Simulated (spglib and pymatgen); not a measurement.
```cif
data_Ce8Rh8Zn8
_chemical_formula_sum 'Ce8 Zn8 Rh8'
_space_group_name_H-M_alt 'Pnma'
_space_group_IT_number 62
_space_group_name_Hall '-P 2ac 2n'
_cell_length_a 7.37481
_cell_length_b 3.93513
_cell_length_c 16.23207
_cell_angle_alpha 90.000
_cell_angle_beta 90.000
_cell_angle_gamma 90.000
loop_
_atom_site_label
_atom_site_type_symbol
_atom_site_symmetry_multiplicity
_atom_site_Wyckoff_symbol
_atom_site_fract_x
_atom_site_fract_y
_atom_site_fract_z
_atom_site_occupancy
Ce1 Ce 4 c 0.17284 0.25000 0.05907 1
Ce2 Ce 4 c 0.05299 0.25000 0.28365 1
Zn1 Zn 4 c 0.11839 0.25000 0.84807 1
Zn2 Zn 4 c 0.00239 0.75000 0.43976 1
Rh1 Rh 4 c 0.25050 0.25000 0.43753 1
Rh2 Rh 4 c 0.24520 0.25000 0.68498 1
```

Task: Which lines does a powder of this crystal give with neutron radiation (λ = 1.5401 Å)?

Result: Simulated powder pattern, neutron, λ = 1.5401 Å (kinematic, ideal powder, no thermal factors, coherent scattering alone; the 30 strongest lines at most, above 1 %, up to 2θ = 90°):

```json
[
 {"2θ (°)": "33.26", "I/Imax (%)": "30", "hkl": "(210)"},
 {"2θ (°)": "33.94", "I/Imax (%)": "68", "hkl": "(114)"},
 {"2θ (°)": "35.82", "I/Imax (%)": "39", "hkl": "(015)"},
 {"2θ (°)": "36.85", "I/Imax (%)": "19", "hkl": "(205)"},
 {"2θ (°)": "36.94", "I/Imax (%)": "23", "hkl": "(301)"},
 {"2θ (°)": "37.28", "I/Imax (%)": "100", "hkl": "(213)"},
 {"2θ (°)": "40.74", "I/Imax (%)": "17", "hkl": "(107)"},
 {"2θ (°)": "42.97", "I/Imax (%)": "33", "hkl": "(304)"},
 {"2θ (°)": "43.64", "I/Imax (%)": "43", "hkl": "(215)"},
 {"2θ (°)": "43.73", "I/Imax (%)": "19", "hkl": "(311)"},
 {"2θ (°)": "44.61", "I/Imax (%)": "25", "hkl": "(008)"},
 {"2θ (°)": "46.08", "I/Imax (%)": "56", "hkl": "(020)"},
 {"2θ (°)": "47.07", "I/Imax (%)": "14", "hkl": "(117)"},
 {"2θ (°)": "60.40", "I/Imax (%)": "17", "hkl": "(225)"},
 {"2θ (°)": "60.47", "I/Imax (%)": "20", "hkl": "(321)"},
 {"2θ (°)": "63.17", "I/Imax (%)": "17", "hkl": "(127)"},
 {"2θ (°)": "64.82", "I/Imax (%)": "34", "hkl": "(324)"},
 {"2θ (°)": "66.07", "I/Imax (%)": "27", "hkl": "(028)"},
 {"2θ (°)": "68.05", "I/Imax (%)": "21", "hkl": "(511)"},
 {"2θ (°)": "68.71", "I/Imax (%)": "16", "hkl": "(408)"},
 {"2θ (°)": "68.74", "I/Imax (%)": "25", "hkl": "(319)"},
 {"2θ (°)": "68.88", "I/Imax (%)": "14", "hkl": "(512)"},
 {"2θ (°)": "73.05", "I/Imax (%)": "29", "hkl": "(2 1 11)"},
 {"2θ (°)": "77.47", "I/Imax (%)": "18", "hkl": "(134)"},
 {"2θ (°)": "79.46", "I/Imax (%)": "31", "hkl": "(233)"},
 {"2θ (°)": "80.93", "I/Imax (%)": "13", "hkl": "(517)"},
 {"2θ (°)": "83.63", "I/Imax (%)": "17", "hkl": "(235)"},
 {"2θ (°)": "85.61", "I/Imax (%)": "17", "hkl": "(524)"},
 {"2θ (°)": "85.67", "I/Imax (%)": "16", "hkl": "(2 1 13)"},
 {"2θ (°)": "86.75", "I/Imax (%)": "24", "hkl": "(428)"}
]
```

Coordinates from mp-607738 of the Materials Project (computed, not measured). Worked out with spglib and pymatgen to 0.01 Å.
